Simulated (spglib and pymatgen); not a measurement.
Space group P2₁/c (No. 14); a = 5.3607 Å, b = 5.6719 Å, c = 9.4039 Å, α = γ = 90.00°, β = 124.70°

```csv
atom,site,symmetry,x,y,z
Tb,4e,1,0.2306,0.0696,0.2503
V,2c,-1,0.0000,0.0000,0.5000
Fe,2b,-1,0.5000,0.5000,0.5000
O,4e,1,0.3650,0.4597,0.2512
O,4e,1,0.1337,0.3035,0.4429
O,4e,1,0.7459,0.3026,0.0580
```

**Question.** Expand the sites to the full conventional cell.

**Answer.** 20 atoms, in fractional coordinates:

```
atom       x       y       z
----  ------  ------  ------
Tb    0.2306  0.0696  0.2503
Tb    0.2306  0.4304  0.7503
Tb    0.7694  0.5696  0.2497
Tb    0.7694  0.9304  0.7497
V     0.0000  0.0000  0.5000
V     0.0000  0.5000  0.0000
Fe    0.5000  0.0000  0.0000
Fe    0.5000  0.5000  0.5000
O     0.3650  0.0403  0.7512
O     0.3650  0.4597  0.2512
O     0.6350  0.5403  0.7488
O     0.6350  0.9597  0.2488
O     0.1337  0.1965  0.9429
O     0.1337  0.3035  0.4429
O     0.8663  0.6965  0.5571
O     0.8663  0.8035  0.0571
O     0.2541  0.6974  0.9420
O     0.2541  0.8026  0.4420
O     0.7459  0.1974  0.5580
O     0.7459  0.3026  0.0580
```

The structure is the DFT-relaxed one (GGA, GGA+U or r2SCAN) of Materials Project entry mp-1217726. Worked out with spglib and pymatgen to 0.01 Å.
